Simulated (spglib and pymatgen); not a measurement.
# HPbBrO: a form to analyse

Given:

```
HPbBrO
1.0
    7.50472     0.00000     0.00000
    0.00000     4.14855     0.00000
    0.00000     0.00000    10.17900
H Pb Br O
4 4 4 4
Direct
  0.29807   0.25000   0.61419
  0.70193   0.75000   0.38581
  0.20193   0.75000   0.11419
  0.79807   0.25000   0.88581
  0.19560   0.25000   0.91581
  0.80440   0.75000   0.08419
  0.30440   0.75000   0.41581
  0.69560   0.25000   0.58419
  0.05437   0.75000   0.67985
  0.94563   0.25000   0.32015
  0.44563   0.25000   0.17985
  0.55437   0.75000   0.82015
  0.37765   0.25000   0.53835
  0.62235   0.75000   0.46165
  0.12235   0.75000   0.03835
  0.87765   0.25000   0.96165
```

Problem. Reduce this cell to its standard setting and name the space group.

Solution. Orthorhombic, point group mmm, Pearson symbol oP16; the primitive cell holds 16 atoms. Sites, in one of the equivalent choices of origin:

Space group Pnma (No. 62); a = 7.505 Å, b = 4.149 Å, c = 10.179 Å, α = β = γ = 90.00°

```tsv
atom	site	symmetry	x	y	z
H	4c	.m.	0.2019	0.7500	0.1142
Pb	4c	.m.	0.1956	0.2500	0.9158
Br	4c	.m.	0.4456	0.2500	0.1799
O	4c	.m.	0.1223	0.7500	0.0383
```

The structure is the DFT-relaxed one (GGA, GGA+U or r2SCAN) of Materials Project entry mp-643727. Worked out with spglib and pymatgen to 0.01 Å.
